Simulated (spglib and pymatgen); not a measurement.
Simulated powder pattern, Co Kα, λ = 1.79026 Å (kinematic, ideal powder, no thermal factors, no anomalous dispersion; the 14 strongest lines at most, above 1 %, up to 2θ = 90°):

```csv
2θ (°),I/Imax (%)
35.45,100
41.17,50
59.63,34
71.32,41
75.02,12
89.36,6.0
```

Problem. Which structure gives this pattern?
A) La2O3, P-3m1 (No. 164), a = b = 3.9308 Å, c = 6.1120 Å, α = β = 90.00°, γ = 120.00°
B) LaRh, Cmcm (No. 63), a = 3.9652 Å, b = 11.4845 Å, c = 4.1476 Å, α = β = γ = 90.00°
C) LaBr2, P6₃/mmc (No. 194), a = b = 4.1369 Å, c = 15.2666 Å, α = β = 90.00°, γ = 120.00°
D) La3In, Pm-3m (No. 221), a = b = c = 5.0923 Å, α = β = γ = 90.00°

Solution. D, La3In, Pm-3m (No. 221), a = b = c = 5.0923 Å, α = β = γ = 90.00°

Other candidates: LaRh, DFT-relaxed, Materials Project mp-1002107; La2O3, DFT-relaxed, Materials Project mp-1968; LaBr2, DFT-relaxed, Materials Project mp-28572.

Structure: Materials Project mp-20909, relaxed with DFT. Worked out with spglib and pymatgen to 0.01 Å.
